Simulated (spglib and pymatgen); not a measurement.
```cif
data_Cl4Er4O12Ti4
_chemical_formula_sum 'Er4 Ti4 Cl4 O12'
_space_group_name_H-M_alt 'C2/m'
_space_group_IT_number 12
_space_group_name_Hall '-C 2y'
_cell_length_a 9.82010
_cell_length_b 3.90193
_cell_length_c 9.87049
_cell_angle_alpha 90.000
_cell_angle_beta 106.802
_cell_angle_gamma 90.000
loop_
_atom_site_label
_atom_site_type_symbol
_atom_site_symmetry_multiplicity
_atom_site_Wyckoff_symbol
_atom_site_fract_x
_atom_site_fract_y
_atom_site_fract_z
_atom_site_occupancy
Er1 Er 4 i 0.22121 0.50000 0.20620 1
Ti1 Ti 4 i 0.11820 0.00000 0.43009 1
Cl1 Cl 4 i 0.38487 0.00000 0.09432 1
O1 O 4 i 0.15204 0.00000 0.25286 1
O2 O 4 i 0.33307 0.00000 0.56456 1
O3 O 4 i 0.07917 0.00000 0.62516 1
```

Task: How many optical modes are there at Γ, of which symmetry, and which show in IR and Raman spectra?

Result: Point group 2/m, 12 atoms in the primitive cell, 36 modes. Γ = 12Ag + 6Bg + 6Au + 12Bu. Acoustic: Au + 2Bu. IR active: 5Au + 10Bu. Raman active: 12Ag + 6Bg. Silent: none. (Labels as in phonopy's character tables, standard setting.)

Structure: Materials Project mp-1212930, relaxed with DFT. Analysis: spglib and pymatgen, 0.01 Å.
